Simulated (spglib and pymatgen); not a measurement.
Space group C2/c (No. 15); a = 12.2482 Å, b = 7.2723 Å, c = 7.2622 Å, α = 90.00°, β = 93.92°, γ = 90.00°

```tsv
atom	site	symmetry	x	y	z
K	8f	1	0.3531	0.1470	0.1419
S	8f	1	0.1032	0.1797	0.3621
O	8f	1	0.1688	0.0256	0.4257
O	8f	1	0.1528	0.2930	0.2267
O	8f	1	0.0573	0.7125	0.0054
O	4e	2	0.0000	0.0742	0.2500
```

Q: List the spots of the zero-order Laue zone for the beam along [111].

A: one of each Friedel pair, out to 0.68 1/Å (kinematic intensities, thin crystal, no double diffraction; above 0.5 % of the strongest):

```
hkl      g (1/Å)  d (Å)  I (%)
-------  -------  -----  -----
2 0 -2     0.311  3.214    100
1 1 -2     0.314  3.183    0.6
2 -2 0     0.320  3.125    3.0
3 -1 -2    0.382  2.616     16
0 2 -2     0.390  2.566    1.2
3 -3 0     0.480  2.083     17
4 -2 -2    0.497  2.014    0.6
1 -3 2     0.506  1.976    4.4
4 0 -4     0.622  1.607     37
2 2 -4     0.628  1.591    1.2
5 -3 -2    0.631  1.584    6.8
4 -4 0     0.640  1.562    1.8
2 -4 2     0.642  1.559    2.5
5 -1 -4    0.678  1.474    6.5
```

Coordinates from mp-562102 of the Materials Project (computed, not measured). (spglib and pymatgen; tolerance 0.01 Å.)
